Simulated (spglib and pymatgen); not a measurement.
The cell below is in an arbitrary setting: basis, origin, orientation and order of atoms are not standard.

```
NdSnIr
1.0
    5.55404    -6.04097     2.36985
   -2.88739    -5.80794     3.65237
    4.45555     3.21147    -6.54152
Ir Nd Sn
3 3 3
Direct
  0.22133   0.92584   0.77108
  0.88800   0.92584   0.10441
  0.55467   0.42584   0.93775
  0.96745   0.60028   0.52497
  0.14189   0.83862   0.35053
  0.55467   0.83862   0.93775
  0.55467   0.67603   0.43775
  0.30486   0.42546   0.68756
  0.80448   0.67603   0.18794
```

Question: Determine the space group and list the independent atoms.

Answer: Hexagonal, point group -6m2, Pearson symbol hP9; the primitive cell holds 9 atoms. Sites, in one of the equivalent choices of origin:

Space group P-62m (No. 189); a = 7.4437 Å, b = 7.4437 Å, c = 4.1890 Å, α = 90.00°, β = 90.00°, γ = 120.00°

| atom | site | symmetry | x | y | z |
|---|---|---|---|---|---|
| Nd | 3f | m2m | 0.0000 | 0.5872 | 0.0000 |
| Sn | 3g | m2m | 0.7502 | 0.7502 | 0.5000 |
| Ir | 2d | -6.. | 0.3333 | 0.6667 | 0.5000 |
| Ir | 1a | -62m | 0.0000 | 0.0000 | 0.0000 |

Coordinates from mp-1205749 of the Materials Project (computed, not measured). Analysis: spglib and pymatgen, 0.01 Å.
